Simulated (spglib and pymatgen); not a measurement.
Space group Pnma (No. 62); a = 6.892 Å, b = 3.997 Å, c = 8.065 Å, α = β = γ = 90.00°

| atom | site | symmetry | x | y | z |
|---|---|---|---|---|---|
| Dy | 4c | .m. | 0.0388 | 0.2500 | 0.3160 |
| Zn | 4c | .m. | 0.1362 | 0.2500 | 0.9370 |
| Rh | 4c | .m. | 0.2444 | 0.7500 | 0.1240 |

Q: List the spots of the zero-order Laue zone for the beam along [010].

A: one of each Friedel pair, out to 0.50 1/Å (kinematic intensities, thin crystal, no double diffraction; above 0.5 % of the strongest):

| hkl | g (1/Å) | d (Å) | I (%) |
|---|---|---|---|
| 101 | 0.191 | 5.240 | 1.1 |
| 1 0 -1 | 0.191 | 5.240 | 1.1 |
| 002 | 0.248 | 4.033 | 12 |
| 102 | 0.287 | 3.481 | 11 |
| 1 0 -2 | 0.287 | 3.481 | 11 |
| 201 | 0.316 | 3.169 | 6.5 |
| 2 0 -1 | 0.316 | 3.169 | 6.5 |
| 202 | 0.382 | 2.620 | 29 |
| 2 0 -2 | 0.382 | 2.620 | 29 |
| 103 | 0.399 | 2.505 | 66 |
| 1 0 -3 | 0.399 | 2.505 | 66 |
| 301 | 0.453 | 2.209 | 30 |
| 3 0 -1 | 0.453 | 2.209 | 30 |
| 203 | 0.472 | 2.120 | 17 |
| 2 0 -3 | 0.472 | 2.120 | 17 |
| 004 | 0.496 | 2.016 | 37 |

Structure: Materials Project mp-13379, relaxed with DFT. Analysis: spglib and pymatgen, 0.01 Å.
